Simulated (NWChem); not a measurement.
|  | SMILES | formula | geometry optimised at |
|---|---|---|---|
| A | [Cr]([Cl])(=[NH])(=[NH])[F] | CrN2H2ClF | PBE0/def2-SVP |
| B | [NH2][Ga]([F])[F] | GaNH2F2 | PBE0/def2-SVP |
| C | F[C@@H](C=O)[SiH3] | C2H5FOSi | PBE0/def2-SVP |
| D | [F][Ge]([OH])([OH])[F] | GeH2O2F2 | B3LYP/6-31G* (spherical d) |

**Question.** Rank by dipole moment, lowest first, as NWChem gives it at MN15-L/6-31G*. Flexible species stand in one conformer each, which need not be the lowest.

**Answer.** D (0.30 D), C (1.26 D), B (3.21 D), A (4.67 D)
